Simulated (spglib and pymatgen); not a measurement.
Given:

```cif
data_C4Ca2
_chemical_formula_sum 'Ca2 C4'
_space_group_name_H-M_alt 'P 1'
_space_group_IT_number 1
_cell_length_a 3.85581
_cell_length_b 3.97246
_cell_length_c 7.26294
_cell_angle_alpha 81.469
_cell_angle_beta 86.767
_cell_angle_gamma 62.409
loop_
_space_group_symop_operation_xyz
  'x, y, z'
loop_
_atom_site_label
_atom_site_type_symbol
_atom_site_fract_x
_atom_site_fract_y
_atom_site_fract_z
_atom_site_occupancy
Ca1 Ca 0.22555 0.98060 0.75247 1
Ca2 Ca 0.77445 0.01940 0.24753 1
C1 C 0.13145 0.40051 0.06016 1
C2 C 0.86855 0.59949 0.93984 1
C3 C 0.44816 0.63441 0.43396 1
C4 C 0.55184 0.36559 0.56604 1
```

Q: Find the space group, the conventional cell and the occupied Wyckoff positions.

A: Triclinic, point group -1, Pearson symbol aP6; the primitive cell holds 6 atoms. Sites, in one of the equivalent choices of origin:

Space group P-1 (No. 2); a = 3.856 Å, b = 3.972 Å, c = 7.263 Å, α = 81.47°, β = 86.77°, γ = 62.41°

```csv
atom,site,symmetry,x,y,z
Ca,2i,1,0.7744,0.0194,0.2475
C,2i,1,0.1315,0.4005,0.0602
C,2i,1,0.5518,0.3656,0.5660
```

Structure: Materials Project mp-642822, relaxed with DFT. Worked out with spglib and pymatgen to 0.01 Å.
